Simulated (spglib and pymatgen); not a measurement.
Space group Fm-3m (No. 225); a = b = c = 10.389 Å, α = β = γ = 90.00°

| atom | site | symmetry | x | y | z |
|---|---|---|---|---|---|
| Cs | 8c | -43m | 0.2500 | 0.2500 | 0.2500 |
| Ta | 4a | m-3m | 0.0000 | 0.0000 | 0.0000 |
| Cl | 24e | 4m.m | 0.0000 | 0.0000 | 0.2326 |

List all atoms of the conventional cell.

36 atoms, in fractional coordinates:

| atom | x | y | z |
|---|---|---|---|
| Cs | 0.2500 | 0.2500 | 0.2500 |
| Cs | 0.2500 | 0.2500 | 0.7500 |
| Cs | 0.2500 | 0.7500 | 0.2500 |
| Cs | 0.2500 | 0.7500 | 0.7500 |
| Cs | 0.7500 | 0.2500 | 0.2500 |
| Cs | 0.7500 | 0.2500 | 0.7500 |
| Cs | 0.7500 | 0.7500 | 0.2500 |
| Cs | 0.7500 | 0.7500 | 0.7500 |
| Ta | 0.0000 | 0.0000 | 0.0000 |
| Ta | 0.0000 | 0.5000 | 0.5000 |
| Ta | 0.5000 | 0.0000 | 0.5000 |
| Ta | 0.5000 | 0.5000 | 0.0000 |
| Cl | 0.0000 | 0.0000 | 0.2326 |
| Cl | 0.0000 | 0.0000 | 0.7674 |
| Cl | 0.0000 | 0.2326 | 0.0000 |
| Cl | 0.0000 | 0.2674 | 0.5000 |
| Cl | 0.0000 | 0.5000 | 0.2674 |
| Cl | 0.0000 | 0.5000 | 0.7326 |
| Cl | 0.0000 | 0.7326 | 0.5000 |
| Cl | 0.0000 | 0.7674 | 0.0000 |
| Cl | 0.2326 | 0.0000 | 0.0000 |
| Cl | 0.2326 | 0.5000 | 0.5000 |
| Cl | 0.2674 | 0.0000 | 0.5000 |
| Cl | 0.2674 | 0.5000 | 0.0000 |
| Cl | 0.5000 | 0.0000 | 0.2674 |
| Cl | 0.5000 | 0.0000 | 0.7326 |
| Cl | 0.5000 | 0.2326 | 0.5000 |
| Cl | 0.5000 | 0.2674 | 0.0000 |
| Cl | 0.5000 | 0.5000 | 0.2326 |
| Cl | 0.5000 | 0.5000 | 0.7674 |
| Cl | 0.5000 | 0.7326 | 0.0000 |
| Cl | 0.5000 | 0.7674 | 0.5000 |
| Cl | 0.7326 | 0.0000 | 0.5000 |
| Cl | 0.7326 | 0.5000 | 0.0000 |
| Cl | 0.7674 | 0.0000 | 0.0000 |
| Cl | 0.7674 | 0.5000 | 0.5000 |

The structure is the DFT-relaxed one (GGA, GGA+U or r2SCAN) of Materials Project entry mp-569885. (spglib and pymatgen; tolerance 0.01 Å.)
